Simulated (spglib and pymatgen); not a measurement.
Space group P-62m (No. 189); a = 6.759 Å, b = 6.759 Å, c = 4.159 Å, α = 90.00°, β = 90.00°, γ = 120.00°

| atom | site | symmetry | x | y | z |
|---|---|---|---|---|---|
| Tm | 3f | m2m | 0.0000 | 0.5942 | 0.0000 |
| Ga | 3g | m2m | 0.7648 | 0.7648 | 0.5000 |
| Ga | 2d | -6.. | 0.3333 | 0.6667 | 0.5000 |
| Ni | 1a | -62m | 0.0000 | 0.0000 | 0.0000 |

**Question.** Expand the sites to the full conventional cell.

**Answer.** 9 atoms, in fractional coordinates:

```csv
atom,x,y,z
Tm,0.0000,0.5942,0.0000
Tm,0.4058,0.4058,0.0000
Tm,0.5942,0.0000,0.0000
Ga,0.0000,0.2352,0.5000
Ga,0.2352,0.0000,0.5000
Ga,0.7648,0.7648,0.5000
Ga,0.3333,0.6667,0.5000
Ga,0.6667,0.3333,0.5000
Ni,0.0000,0.0000,0.0000
```

The structure is the DFT-relaxed one (GGA, GGA+U or r2SCAN) of Materials Project entry mp-1206164. Worked out with spglib and pymatgen to 0.01 Å.
